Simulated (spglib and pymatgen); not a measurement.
Total pair distribution g(r) of the ideal crystal, all pairs weighted alike, broadened by a Gaussian of σ = 0.08 Å:

```
r (Å)  g(r)
-----  ----
2.4    0.00
2.5    0.03
2.6    0.60
2.7    2.62
2.8    2.45
2.9    1.22
3.0    2.42
3.1    1.61
3.2    0.39
3.3    1.48
3.4    3.43
3.5    2.37
3.6    0.75
3.7    0.84
3.8    0.48
3.9    0.06
4.0    0.00
4.1    0.03
4.2    0.26
4.3    0.45
4.4    0.66
4.5    1.80
4.6    2.64
4.7    1.71
4.8    1.22
4.9    1.06
5.0    0.46
5.1    0.07
5.2    0.00
5.3    0.03
5.4    0.46
5.5    1.82
5.6    2.32
5.7    1.48
5.8    0.92
5.9    0.80
6.0    1.28
```

Q: To which candidate does the pair distribution belong?
(A) Y3Cu3Sb4, I-43d (No. 220), a = b = c = 9.5678 Å, α = β = γ = 90.00°
(B) V2Cu3Sb4, P6₃/mmc (No. 194), a = b = 8.5666 Å, c = 5.3203 Å, α = β = 90.00°, γ = 120.00°
(C) La(Sb3Ru)4, Im-3 (No. 204), a = b = c = 9.3372 Å, α = β = γ = 90.00°
(D) La3Cu3Sb4, I-43d (No. 220), a = b = c = 9.8909 Å, α = β = γ = 90.00°

A: D, La3Cu3Sb4, I-43d (No. 220), a = b = c = 9.8909 Å, α = β = γ = 90.00°

Other candidates: La(Sb3Ru)4, DFT-relaxed, Materials Project mp-1188603; Y3Cu3Sb4, DFT-relaxed, Materials Project mp-1106051; V2Cu3Sb4, DFT-relaxed, Materials Project mp-1188322.

Structure: Materials Project mp-1105594, relaxed with DFT. Analysis: spglib and pymatgen, 0.01 Å.
